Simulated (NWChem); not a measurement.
C3H6OSi; SMILES CC1=CO[SiH2]1

```xyz
11

C      0.1983    -2.2347     0.0000
C     -0.0099    -0.7553     0.0000
C     -1.1485    -0.0300     0.0000
O     -0.8781     1.3430     0.0000
Si     0.7997     0.9134     0.0000
H      0.7630    -2.5667    -0.8812
H      0.7630    -2.5667     0.8812
H     -0.7587    -2.7714     0.0000
H     -2.2011    -0.3143     0.0000
H      1.5115     1.4033    -1.2097
H      1.5115     1.4033     1.2097
```
Atoms are numbered in this order, from 1.

Results from NWChem. Pople sets run with spherical d functions. All runs use the structure optimised with B3LYP/6-31G* (spherical d). Vertical excitations in the gas phase; the lowest state need not have the same character in each row.

```
level               lowest excitation, singlet (eV)  oscillator strength of that lowest state  lowest state with f > 0.02, singlet (eV)  orbital gap (eV)
------------------  -------------------------------  ----------------------------------------  ----------------------------------------  ----------------
PBE/6-31+G*, TDA                               4.18                                     0.001                                      5.65              4.12
B3LYP/6-31+G*, TDA                                …                                     0.001                                         …                 …
PBE0/6-31+G*, TDA                              4.79                                     0.001                                      6.07              6.13
```

**Question.** Complete the blanks.

**Answer.** 
- B3LYP/6-31+G*, TDA, lowest excitation, singlet (eV): 4.62
- B3LYP/6-31+G*, TDA, lowest state with f > 0.02, singlet (eV): 5.95
- B3LYP/6-31+G*, TDA, orbital gap (eV): 5.68
